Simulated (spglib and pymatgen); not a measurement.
Space group Pnnm (No. 58); a = 10.354 Å, b = 15.615 Å, c = 4.054 Å, α = 90.00°, β = 90.00°, γ = 90.00°

| atom | site | symmetry | x | y | z |
|---|---|---|---|---|---|
| Zr | 4g | ..m | 0.1638 | 0.5060 | 0.0000 |
| Zr | 4g | ..m | 0.0222 | 0.2489 | 0.0000 |
| Bi | 4g | ..m | 0.1224 | 0.0573 | 0.0000 |
| Bi | 4g | ..m | 0.3454 | 0.3481 | 0.0000 |
| Bi | 4g | ..m | 0.2334 | 0.2000 | 0.5000 |
| Bi | 4g | ..m | 0.5128 | 0.1055 | 0.0000 |

**Question.** Which lines does a powder of this crystal give with Cu Kα radiation (λ = 1.54184 Å)?

**Answer.** Simulated powder pattern, Cu Kα, λ = 1.54184 Å (kinematic, ideal powder, no thermal factors, no anomalous dispersion; the 30 strongest lines at most, above 1 %, up to 2θ = 90°):

```csv
2θ (°),d (Å),I/Imax (%),hkl
26.45,3.370,53,(310)
27.90,3.198,34,(031)
28.54,3.127,81,(211)
29.22,3.056,50,(131)
30.25,2.954,76,(221)
31.09,2.876,40,(330)
32.92,2.721,42,(231)
33.01,2.714,100,(141)
33.51,2.674,42,(250)
34.61,2.591,40,(311)
34.69,2.586,29,(340)
35.57,2.524,43,(160)
36.06,2.491,88,(321)
36.31,2.474,67,(051)
36.57,2.457,25,(420)
38.73,2.325,29,(260)
44.71,2.027,62,(002)
49.79,1.831,25,(511)
49.85,1.829,21,(540)
52.70,1.737,17,(312)
53.56,1.711,15,(190)
55.46,1.657,16,(332)
57.01,1.615,19,(252)
57.80,1.595,14,(342)
58.39,1.580,22,(162)
59.24,1.560,26,(471)
60.60,1.528,16,(262)
69.18,1.358,22,(542)+(491)
70.10,1.342,19,(731)+(3 10 1)
70.93,1.329,17,(1 11 1)
```

The structure is the DFT-relaxed one (GGA, GGA+U or r2SCAN) of Materials Project entry mp-29642. Worked out with spglib and pymatgen to 0.01 Å.
